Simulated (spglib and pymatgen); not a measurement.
A powder of Nd₅Ga₃ is tetragonal.

Simulated powder pattern, Fe Kα, λ = 1.93735 Å (kinematic, ideal powder, no thermal factors, no anomalous dispersion; the 18 strongest lines at most, above 1 %, up to 2θ = 90°):

```csv
2θ (°),I/Imax (%)
32.48,12
32.87,15
37.08,14
39.73,100
40.71,17
42.50,45
45.77,41
47.07,15
61.51,12
65.50,9.4
66.04,19
67.75,10
71.71,16
82.46,5.6
82.49,7.8
85.88,11
87.03,12
87.53,7.3
```

Question: Assign Miller indices and find the cell.

Answer: Centring I, a = 7.8769 Å, b = 7.8769 Å, c = 14.5557 Å, α = 90.00°, β = 90.00°, γ = 90.00°. Lines: 32.48° (202), 32.87° (211), 37.08° (114), 39.73° (213), 40.71° (220), 42.50° (204), 45.77° (310), 47.07° (006), 61.51° (411), 65.50° (217), 66.04° (413), 67.75° (316), 71.71° (334), 82.46° (219), 82.49° (318), 85.88° (514), 87.03° (417), 87.53° (523). The structure behind the pattern has space group I4/mcm (No. 140); the lines alone need not fix it.

Structure: Materials Project mp-1106252, relaxed with DFT. Worked out with spglib and pymatgen to 0.01 Å.
